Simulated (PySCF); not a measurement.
Gas-phase reaction: Sb(CH3)3 ⇌ Sb + C3H6 (cyclic) + 3 H

Method: PySCF energies plus ideal-gas RRHO corrections (1 bar). † marks an energy on the PBE0/def2-TZVP geometry and frequencies; other levels use their own. MP2 and CCSD(T) freeze the core. Open shells (unrestricted): Sb (multiplicity 4), H (multiplicity 2); the rest are closed-shell singlets. Sb: scalar-relativistic def2 core potential, no spin-orbit coupling. MP2 isn't extrapolated to the basis-set limit. CCSD(T) isn't extrapolated to the basis-set limit.

```tsv
level	ΔH°(298 K), kJ
CCSD(T)/def2-SVP†	?
HF/def2-TZVP†	?
MP2/def2-SVP†	792
PBE/def2-SVP	894
PBE/def2-TZVP†	921
PBE0/def2-SVP†	?
r2SCAN/def2-TZVP†	?
ωB97M-V/def2-TZVP†	940
```

### Question
What belongs in the gaps?

### Answer

- CCSD(T)/def2-SVP†, ΔH°(298 K), kJ: 825
- HF/def2-TZVP†, ΔH°(298 K), kJ: 625
- PBE0/def2-SVP†, ΔH°(298 K), kJ: 876
- r2SCAN/def2-TZVP†, ΔH°(298 K), kJ: 933
